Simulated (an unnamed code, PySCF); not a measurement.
Process, species as SMILES: CC(C)O -> CC(C)[O] + H atom (the H-O bond at the site shown breaks; other sites are not compared here)
Each molecule is optimised on its own at B3LYP-D3(BJ)/def2-TZVP (unnamed code), one conformer each, not searched for the lowest.

Quantity: bond dissociation energy (0 K, with B3LYP-D3(BJ) harmonic zero-point energies from PySCF), in eV. Valence correlation only, unless marked. Open shells are spin-unrestricted. No spin-orbit coupling. Non-relativistic. CBS(X,Y): correlation extrapolated as X^-3; Hartree-Fock from the larger set. [CCSD(T)-MP2]/basis is that difference in the basis named.

```csv
level,program,bond dissociation energy (eV)
HF/STO-3G,unnamed code,3.06
HF/6-31G,unnamed code,2.73
PBE-D4/def2-TZVPD,unnamed code + dftd4,4.25
BLYP-D4/def2-TZVPD,unnamed code + dftd4,4.23
r2SCANh/def2-TZVPD,unnamed code,4.21
CCSD/cc-pVDZ,unnamed code,4.16
"RI-MP2/CBS(cc-pVTZ,cc-pVQZ)+[CCSD(T)-MP2]/cc-pVDZ",unnamed code,4.65
```
